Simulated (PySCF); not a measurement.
Gas-phase reaction: Al₂O + 2 Al₂F₆ → 6 AlF₂ + O

Energies from PySCF (xtb for GFN2), thermal terms from the rigid-rotor harmonic-oscillator model, ideal gas at 1 bar. Table values come from the NASA 1993 polynomials. After a fit of one offset per element over all species, the range-separated, M06-2X, PBE0/def2-QZVP and CCSD(T)/def2-TZVPP enthalpies, where run, lie to one side of the table for Al₂O (-34 kJ/mol), Al₂F₆ (+36 kJ/mol), AlF₂ (+60 kJ/mol): a fault of the table's entry, another state or a shared error of the levels is possible; this was not checked at source. † marks an energy on the PBE0/def2-TZVP geometry and frequencies; other levels use their own. 6-31G* has spherical d functions here. Open shells (unrestricted): AlF₂ (multiplicity 2), O (multiplicity 3); the rest are closed-shell singlets. GFN2 has no spin-polarisation term. Spin-orbit splitting is ignored; it lowers the true energy and changes the entropy of O. For this reaction the table lies outside the span of B3LYP, M06-2X, MP2, PBE0, r2SCAN, ωB97M-V, ωB97X-V in their largest bases here; which side is off was not settled. The table's entry may be an old estimate for Al₂O, Al₂F₆, AlF₂ (not checked at source).

```json
[
 {"level": "table", "ΔH°(298 K), kJ": "1494.3"},
 {"level": "BLYP/def2-TZVP†", "ΔH°(298 K), kJ": "1652.9"},
 {"level": "GFN2-xTB", "ΔH°(298 K), kJ": "…"},
 {"level": "HF/6-31G*", "ΔH°(298 K), kJ": "…"},
 {"level": "M06-2X/def2-TZVP†", "ΔH°(298 K), kJ": "1807.4"},
 {"level": "PBE/def2-SVP", "ΔH°(298 K), kJ": "1827.5"},
 {"level": "PBE/def2-TZVP†", "ΔH°(298 K), kJ": "1675.8"},
 {"level": "PBE0/def2-QZVP†", "ΔH°(298 K), kJ": "1697.0"},
 {"level": "PBE0/def2-TZVP", "ΔH°(298 K), kJ": "1696.3"},
 {"level": "LDA/def2-TZVP†", "ΔH°(298 K), kJ": "…"},
 {"level": "ωB97X-V/def2-TZVP†", "ΔH°(298 K), kJ": "…"}
]
```

Problem. Complete the blanks.

Solution. 
- GFN2-xTB, ΔH°(298 K), kJ: 1777.5
- HF/6-31G*, ΔH°(298 K), kJ: 1464.8
- LDA/def2-TZVP†, ΔH°(298 K), kJ: 1930.0
- ωB97X-V/def2-TZVP†, ΔH°(298 K), kJ: 1804.9
